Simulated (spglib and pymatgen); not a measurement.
Cu3AsS4 in P-43m

```cif
data_AsCu3S4
_chemical_formula_sum 'Cu3 As1 S4'
_space_group_name_H-M_alt 'P-43m'
_space_group_IT_number 215
_space_group_name_Hall 'P -4 2 3'
_cell_length_a 5.25921
_cell_length_b 5.25921
_cell_length_c 5.25921
_cell_angle_alpha 90.000
_cell_angle_beta 90.000
_cell_angle_gamma 90.000
loop_
_atom_site_label
_atom_site_type_symbol
_atom_site_symmetry_multiplicity
_atom_site_Wyckoff_symbol
_atom_site_fract_x
_atom_site_fract_y
_atom_site_fract_z
_atom_site_occupancy
Cu1 Cu 3 c 0.00000 0.50000 0.50000 1
As1 As 1 a 0.00000 0.00000 0.00000 1
S1 S 4 e 0.25268 0.25268 0.25268 1
```

### Question
Decompose the zone-centre vibrations into irreducible representations and say which are IR or Raman active.

### Answer
Point group -43m, 8 atoms in the primitive cell, 24 modes. Γ = A1 + E + 2T1 + 5T2. Acoustic: T2. IR active: 4T2. Raman active: A1 + E + 4T2. Silent: 2T1. (Labels as in phonopy's character tables, standard setting.)

Coordinates from mp-20545 of the Materials Project (computed, not measured). Worked out with spglib and pymatgen to 0.01 Å.
